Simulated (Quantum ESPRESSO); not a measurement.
**Electric field gradients in RbCl (changed cell)**

```
RbCl
1.0
    3.91629     0.00000     0.00000
    0.00000     3.91629     0.00000
    0.00000     0.00000     3.97533
Rb Cl
1 1
Direct
  0.00000   0.00000   0.00000
  0.50000   0.50000   0.50000
```
The cell was made here from a computed Materials Project entry: strained by +1 % along the cube axis and by -0.5 % across it, atoms relaxed (PBE without dispersion, pw.x of a modified build of Quantum ESPRESSO, symmetry kept). The parent is RbCl in Pm-3m; whether this form has been observed was not checked. Stability against distortions was not tested.

Principal values are ordered |Vxx| ≤ |Vyy| ≤ |Vzz|, η = (Vxx − Vyy)/Vzz, and C_Q = eQVzz/h is given by its size. Cores are frozen. Against all-electron runs on small test molecules, this scheme's |Vzz| missed by −3 to −9 % on Cl. Rb had no test against all-electron runs. The structure is static (0 K, no zero-point motion).

Quadrupole moments taken as inputs (sizes, barn, from the tables of PySCF and pymatgen): ⁸⁵Rb 0.276, ³⁵Cl 0.0817.

Q: What do the calculations give at each independent site (field gradients by the PAW reconstruction of the field gradient on a scalar-relativistic PBE ground state (Quantum ESPRESSO, JTH datasets), 25 Ha, k-mesh 6×6×6 through Γ)?

A: 
```
site         site symmetry  Vzz (10²¹ V/m²)   η_Q  ∣C_Q∣ (MHz)
-----------  -------------  ---------------  ----  -----------
Rb (atom 1)          4/mmm            -0.42  0.00  2.82 (⁸⁵Rb)
Cl (atom 2)          4/mmm             0.31  0.00  0.61 (³⁵Cl)
```
